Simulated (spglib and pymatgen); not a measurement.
# Mo(BrO)2 structure problem

Space group Cc (No. 9); a = 15.824 Å, b = 3.928 Å, c = 7.703 Å, α = γ = 90.00°, β = 103.91°

```json
[
 {"atom": "Mo", "site": "4a", "symmetry": "1", "x": "0.4995", "y": "0.5652", "z": "0.0018"},
 {"atom": "Br", "site": "4a", "symmetry": "1", "x": "0.1562", "y": "0.0265", "z": "0.6234"},
 {"atom": "Br", "site": "4a", "symmetry": "1", "x": "0.3430", "y": "0.5259", "z": "0.4687"},
 {"atom": "O", "site": "4a", "symmetry": "1", "x": "0.4996", "y": "0.0006", "z": "0.0223"},
 {"atom": "O", "site": "4a", "symmetry": "1", "x": "0.4996", "y": "0.4891", "z": "0.2784"}
]
```

Problem. Which lines does a powder of this crystal give with neutron radiation (λ = 1.5401 Å)?

Solution. Simulated powder pattern, neutron, λ = 1.5401 Å (kinematic, ideal powder, no thermal factors, coherent scattering alone; the 30 strongest lines at most, above 1 %, up to 2θ = 90°):

```
2θ (°)  I/Imax (%)        hkl
------  ----------  ---------
11.51          100      (200)
23.14           12      (400)
23.35           54      (110)
23.77           27      (002)
23.81           26   (-2 0 2)
34.58           17      (112)
34.63           18   (-3 1 2)
35.01           65      (600)
40.25           25      (312)
40.33           24   (-5 1 2)
46.17           35      (020)
47.14           34   (-2 0 4)
47.29           13      (800)
47.40           23      (710)
47.57           12      (602)
47.71           12   (-8 0 2)
59.23           44      (620)
59.95           21      (404)
60.15           22   (-8 0 4)
68.11           32   (-2 2 4)
68.23           11      (820)
70.01           15      (912)
70.17           14  (-11 1 2)
73.97           16   (12 0 0)
78.85           25      (424)
79.03           25   (-8 2 4)
81.47           11      (332)
82.83           12      (116)
83.01           11   (-7 1 6)
85.78           13   (13 1 0)
```

Coordinates from mp-1080460 of the Materials Project (computed, not measured). (spglib and pymatgen; tolerance 0.01 Å.)
